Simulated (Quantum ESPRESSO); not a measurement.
Quantum ESPRESSO 7.5, DFT, PBE, plane waves, PseudoDojo 0.5 standard norm-conserving PBE (local tails restored to the Coulomb form): fcc Al, atoms displaced (Al32), 32 atoms. Basis and mesh were picked for this test and aren't claimed converged.

```
Item                                                                Value
----------------------------------------  -------------------------------
cell                                      8.10, 8.10, 8.10 Å; 90, 90, 90°
distance to the nearest atom                               2.75 to 2.85 Å
task                                                                  scf
ecutwfc                                                             40 Ry
ecutrho                                                            160 Ry
occupations                                                      smearing
smearing                                                               mv
degauss                                                           0.02 Ry
conv_thr                                                       3.2e-08 Ry
tprnfor                                                              true
tstress                                                             false
k-point pools (-nk)                                                     1
mixing_mode                                               plain (default)
mixing_beta                                                 0.7 (default)
mixing_ndim                                                   8 (default)
k-points computed (base settings)                                       1
bands (base settings)                                                  58
electrons (base settings)                                              96
G-vectors of the density (base settings)                            61233
FFT grid (base settings)                                         64×64×64
```

It runs on a single node (AMD EPYC (Zen 5), 96 cores on 1 socket, no SMT, 12 L3 cache groups; 94 cores' worth of CPU time may be used).

Times are wall-clock medians of two to five runs, from launch to exit, with nothing else on the machine. Processes are pinned to neighbouring cores unless said otherwise. The build: conda-forge: Open MPI 5.0, OpenMP, OpenBLAS 0.3.34 (pthreads), FFTW, ScaLAPACK, ELPA; another build can shift the numbers. Scratch files lie in a memory file system.

All on 4 ranks. Base settings, kept where nothing else is said: k_points = gamma, nosym = false (default), diagonalization = david (default). The candidates, on 4 cores each, agree within 1.0 meV/atom in energy, 10 meV/Å in forces (largest component):
A. the base settings
B. k_points = 1×1×1, diagonalization = paro
C. k_points = 1×1×1
D. diagonalization = paro
E. nosym = true

Pick the fastest of these ways to run it.

A and E, at 3.4 s, level within 8 % or the scatter of repeats. At the other end B takes 3.7× as long.

```tsv
candidate	wall time	repeats	SCF iterations
A	3.4 s	3 runs within 1 %	21
E	3.4 s	3 runs within 1 %	21
C	5.2 s	3 runs within 1 %	16
D	6.0 s	2 runs within 1 %	16
B	13 s	2 runs within 1 %	16
```

From the slowest to the fastest: The largest move is in non-local projectors (h_psi:calbec, add_vuspsi, s_psi): 4.6 s to 0.55 s.
